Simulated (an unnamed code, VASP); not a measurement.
# Ta: VASP beside the unnamed code, part 2 of 2

One calculation is typed for both programs; each brings its own data sets and cutoff. How far apart do they land?

VASP 6.6.1 and the unnamed code.

So far. Step 3 (VASP: band structure, PBEsol, spin-orbit coupling): At this level the cell is under a tension of 3.8 GPa, so at these settings it is away from equilibrium.

**5. The unnamed code: single point, PBEsol, spin-orbit coupling**

Level of this step: the unnamed code beside VASP: Kohn-Sham DFT, plane waves, PBEsol, spin-orbit coupling (unnamed code).

With cell and atoms fixed, the geometry can't cause a difference; cores, projectors, grids and the points listed under the comparison can.

Input file input.yaml:

```yaml
crystal:
  lattice:
    - [-1.65128, 1.65128, 1.65128]
    - [1.65128, -1.65128, 1.65128]
    - [1.65128, 1.65128, -1.65128]
  atoms:
    - { symbol: Ta, position: [0.0, 0.0, 0.0] }
hamiltonian:
  xc: pbesol
  pseudopotentials: { kind: paw_fr }
magnetization:
  noncollinear: true
  spin_orbit: true
kpoints:
  mp_grid: { grid: [14, 14, 14] }
scf:
  occupations: { method: tetrahedron }
output:
  forces: true
  stress: true
```

Started as:

```console
dft run input.yaml --threads 2 --pin off --max-ram 4608MiB --backend cpu --events-out ev --progress --plain --runs-dir out
```

Numbers of over 12 decimals in the logs are rounded to 6 here.

The program printed:

```text
Warning: output.forces, output.stress, relax.cell or npt_langevin: where a Kohn–Sham band that disperses or a degenerate level is filled in part under the method tetrahedron, the forces or the stress that this run publishes need not agree with its energy (scf.occupations.method in the input reference, under Limitations); prefer a smearing scheme for the forces or the stress
[...]
k-point 1: bands = [... 9 lower, 10.8015, 18.9518, 18.9518, 19.0896, 19.0896, 19.5475, 19.5475, 22.2826, ... 5 higher]
  k-point 2: bands = [... 9 lower, 11.4414, 18.6251, 18.6251, 18.9098, 18.9098, 20.1188, 20.1188, 21.8958, ... 5 higher]
  k-point 103: bands = [... 9 lower, 14.6610, 14.6610, 14.6610, 25.1386, 25.1386, 25.1386, 25.1386, 25.4602, ... 5 higher]
[key lines of the parts left out:]
SCF converged after 6 iterations
Magnetization: |M| = 0.0000 μB,  M = (+0.0000, +0.0000, +0.0000) μB
Free energy (F): -9828.608785 eV
Fermi energy:    18.427447 eV
P = ⅓ Tr σ = -3.8867 GPa (-38.867 kbar)
```

The job ended after 4.5 s (2 threads of Arm Neoverse N1, shared host; peak memory 0.36 GiB; 8 s of CPU time).

The run ends at a pressure of -3.89 GPa.

**6. VASP: single point, PBEsol, spin-orbit coupling**

The same cell, functional, mesh and smearing now go to VASP, with its own data sets and cutoff.

Input file INCAR:

```
SYSTEM = Ta
PREC = Accurate
ENCUT = 400
EDIFF = 1E-06
NELM = 100
ISMEAR = -5
SIGMA = 0.05
LREAL = .FALSE.
ALGO = Normal
GGA = PS
LNONCOLLINEAR = .TRUE.
MAGMOM = 0 0 0
NBANDS = 22
GGA_COMPAT = .FALSE.
LASPH = .TRUE.
LSORBIT = .TRUE.
LMAXMIX = 4
LORBIT = 11
LWAVE = .FALSE.
LCHARG = .FALSE.
KPAR = 2
NEDOS = 2001
```

Input file POSCAR:

```
Ta
1.0
   -1.6512800000      1.6512800000      1.6512800000
    1.6512800000     -1.6512800000      1.6512800000
    1.6512800000      1.6512800000     -1.6512800000
Ta
1
Direct
    0.0000000000      0.0000000000      0.0000000000
```

Input file KPOINTS:

```
Automatic mesh
0
Gamma
14 14 14
0 0 0
```

Potentials, in the order of the species: Ta_pv (PBE family, release 64).

Started as:

```console
mpirun -np 2 vasp_ncl
```

The program printed:

```text
[banner, memory and clock lines left out]
running    2 mpi-ranks, on    1 nodes
[...]
[... a notice as in an earlier step ...]

 LDA part: xc-table for (Slater+PW92), standard interpolation
 POSCAR, INCAR and KPOINTS ok, starting setup
[...]
entering main loop
       N       E                     dE             d eps       ncg     rms          rms(c)
DAV:   1     0.811644081489E+02    0.81164E+02   -0.51234E+03  4576   0.850E+02
DAV:   2    -0.114372809742E+02   -0.92602E+02   -0.89818E+02  5390   0.287E+02
DAV:   3    -0.137757316896E+02   -0.23385E+01   -0.23184E+01  5540   0.448E+01
DAV:   4    -0.137869672025E+02   -0.11236E-01   -0.11236E-01  5222   0.335E+00
[...]
DAV:  10    -0.132639624090E+02    0.20859E-04   -0.80876E-05  5220   0.105E-01    0.206E-02
DAV:  11    -0.132639612644E+02    0.11446E-05   -0.48523E-06  5564   0.256E-02    0.629E-03
DAV:  12    -0.132639610477E+02    0.21672E-06   -0.51147E-08  3032   0.253E-03
   1 F= -.13263961E+02 E0= -.13263961E+02  d E =0.000000E+00  mag=     0.0000    -0.0000     0.0000
|                                                                             |
|           W    W    AA    RRRRR   N    N  II  N    N   GGGG   !!!           |
|           W    W   A  A   R    R  NN   N  II  NN   N  G    G  !!!           |
|           W    W  A    A  R    R  N N  N  II  N N  N  G       !!!           |
|           W WW W  AAAAAA  RRRRR   N  N N  II  N  N N  G  GGG   !            |
|           WW  WW  A    A  R   R   N   NN  II  N   NN  G    G                |
|           W    W  A    A  R    R  N    N  II  N    N   GGGG   !!!           |
|                                                                             |
|     Tetrahedron method does not include variations of the Fermi             |
|     occupations, so forces and stress will be inaccurate. We suggest        |
|     using a different smearing scheme ISMEAR = 1 or 2 for metals in         |
|     relaxations.                                                            |
|                                                                             |
```

From OUTCAR (step 6):

```text
  Total       -0.4445639     -0.4445639     -0.4445639      0.0000000      0.0000000     -0.0000000
  in kB      -39.5478241    -39.5478241    -39.5478241      0.0000000      0.0000000     -0.0000000
  external PRESSURE =     -39.5478241 kB  Pullay stress =       0.0000000 kB

 POSITION                                       TOTAL-FORCE (eV/Angst)
 -----------------------------------------------------------------------------------
      0.00000      0.00000      0.00000         0.000000      0.000000      0.000000
 -----------------------------------------------------------------------------------
    total drift:                               -0.000000     -0.000000     -0.000000

  FREE ENERGIE OF THE ION-ELECTRON SYSTEM (eV)
  ---------------------------------------------------
  free  energy   TOTEN  =       -13.2639610477 eV

  energy  without entropy=      -13.2639610477  energy(sigma->0) =      -13.26396105

 magnetization (y)
# of ion       s       p       d       tot
------------------------------------------
    1       -0.000  -0.000  -0.000  -0.000

 magnetization (z)
# of ion       s       p       d       tot
------------------------------------------
    1       -0.000  -0.000   0.000  -0.000

[... 3 parts as in an earlier step ...]

[... 1 further part left out ...]
[key lines of the parts left out:]
E-fermi :   5.2925
```

At this level the cell is under a tension of 4.0 GPa, so at these settings it is away from equilibrium.

**7. Differences**

Compared:

```csv
quantity,unnamed code,VASP,difference
pressure (GPa),-3.89,-3.95,+0.07
```

The unnamed code's pressure holds a Pulay correction of 0.05 GPa; VASP's holds none.

**8. Outcome**

| Item | Value |
| --- | --- |
| r.m.s. difference of levels near the Fermi level (band structure, PBEsol, spin-orbit coupling) | 42 meV |
| difference in pressure (single point, PBEsol, spin-orbit coupling) | 0.068 GPa |

What this shows: The r.m.s. difference of levels near the Fermi level is 42 meV (band structure, PBEsol, spin-orbit coupling), within the 80 meV picked in this series as the mark of a large difference. 2 further runs on this material are not shown. How closely two codes agree says nothing of how well the functional describes the real material.

[Lines on the potential files, build, host, timing and source positions are cut from VASP's logs without a mark.]

[Logs are printed without paths, hosts, clocks, repeated set-up lines and the standing remarks that a program may print on its own settings, such as how far it seeks lower states.]

[Hosts, paths, dates, database ids (printed as entryN), source tags and the programs' standing remarks are cut or masked in the printed files.]
